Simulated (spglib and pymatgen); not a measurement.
Space group C2/c (No. 15); a = 16.0557 Å, b = 16.0848 Å, c = 9.4316 Å, α = 90.00°, β = 105.16°, γ = 90.00°

| atom | site | symmetry | x | y | z |
|---|---|---|---|---|---|
| Rb | 8f | 1 | 0.3443 | 0.3658 | 0.1217 |
| Rb | 8f | 1 | 0.3671 | 0.0762 | 0.3753 |
| Si | 8f | 1 | 0.0652 | 0.2960 | 0.1151 |
| Si | 8f | 1 | 0.1028 | 0.1308 | 0.3990 |
| Se | 8f | 1 | 0.0395 | 0.2163 | 0.5389 |
| Se | 8f | 1 | 0.1702 | 0.2152 | 0.2632 |
| Se | 4e | 2 | 0.0000 | 0.3823 | 0.2500 |
| Se | 8f | 1 | 0.3796 | 0.1257 | 0.0261 |
| Se | 8f | 1 | 0.2009 | 0.0566 | 0.5493 |
| Se | 4e | 2 | 0.0000 | 0.0473 | 0.2500 |

Q: Which reflections appear in the electron diffraction pattern down [110]?

A: one of each Friedel pair, out to 0.34 1/Å (kinematic intensities, thin crystal, no double diffraction; above 0.5 % of the strongest):

| hkl | g (1/Å) | d (Å) | I (%) |
|---|---|---|---|
| 1 -1 -1 | 0.128 | 7.811 | 4.2 |
| 1 -1 1 | 0.154 | 6.481 | 7.3 |
| 2 -2 0 | 0.179 | 5.580 | 11 |
| 2 -2 -1 | 0.192 | 5.215 | 5.5 |
| 002 | 0.220 | 4.552 | 12 |
| 1 -1 -2 | 0.221 | 4.523 | 19 |
| 2 -2 1 | 0.227 | 4.402 | 13 |
| 1 -1 2 | 0.252 | 3.962 | 8.0 |
| 2 -2 -2 | 0.256 | 3.906 | 27 |
| 3 -3 0 | 0.269 | 3.720 | 17 |
| 3 -3 -1 | 0.271 | 3.696 | 53 |
| 2 -2 2 | 0.309 | 3.241 | 65 |
| 3 -3 1 | 0.309 | 3.237 | 100 |
| 3 -3 -2 | 0.314 | 3.190 | 25 |
| 1 -1 -3 | 0.325 | 3.079 | 22 |
| 2 -2 -3 | 0.344 | 2.905 | 65 |

Coordinates from mp-1209497 of the Materials Project (computed, not measured). (spglib and pymatgen; tolerance 0.01 Å.)
